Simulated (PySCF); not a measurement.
Computed shifts of a molecule C5H6O2, PBE0/pcSseg-1 (PySCF), GIAO, gas phase, equivalent atoms averaged, in ppm (number of nuclei): ¹³C: 169.3 (1), 160.0 (1), 115.2 (1), 108.0 (1), 99.1 (1). ¹H: 7.25 (1), 6.91 (1), 6.30 (1), 6.11 (1), 5.08 (1), 4.75 (1). References: ¹³C against TMS (σ = 186.3 ppm); ¹⁷O against H2O (σ = 334.2 ppm); ¹H against TMS (σ = 31.56 ppm), references at their B3LYP-D3(BJ)/def2-TZVP geometries, non-relativistic. Geometry optimised at ωB97X-D3(BJ)/def2-SVP. Other conformers were not sampled.

Question: Pick the molecule that these values belong to.
A. C=CO[C@@H]1C=CO1
B. C=CC1OC(=C)O1
C. O=C[C@@H]1CCC1=O
D. O=C1CCC(=O)C1

Answer: A, C=CO[C@@H]1C=CO1
